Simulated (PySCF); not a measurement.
Gas-phase reaction: 2 AlCl₃.NH₃ + Al = Cl + AlH₂Cl + 2 AlCl₂NH₂

Computed with PySCF (xtb for GFN2) and rigid-rotor harmonic-oscillator thermochemistry at 1 bar. † marks an energy on the PBE0/def2-TZVP geometry and frequencies; other levels use their own. MP2 and CCSD(T) freeze the core. Open shells (unrestricted): Al (multiplicity 2), Cl (multiplicity 2); the rest are closed-shell singlets. GFN2 has no spin-polarisation term. Spin-orbit splitting is ignored; it lowers the true energy and changes the entropy of Al, Cl. Adducts (AlCl₃.NH₃) have no counterpoise correction, and HF, PBE, BLYP, B3LYP and PBE0 lack dispersion. AlH₂Cl, AlCl₂NH₂: computed as isolated molecules; such fragments, hydroxides, amides, oligomers or adducts are transient or little studied in the gas. MP2 isn't extrapolated to the basis-set limit. CCSD(T) isn't extrapolated to the basis-set limit.

CCSD(T)/def2-SVP† gives ΔH°(298 K) = 280 kJ.

Task: What do PBE0/def2-TZVP, GFN2-xTB, MP2/def2-SVP† give?

Result: PBE0/def2-TZVP: 271 kJ; GFN2-xTB: -153 kJ; MP2/def2-SVP†: 283 kJ. For scale, ΔH°(298 K) is 280 kJ at this level, 266 kJ at ωB97M-V/def2-TZVP†, and runs from -153 to 321 kJ over the 19 levels computed.
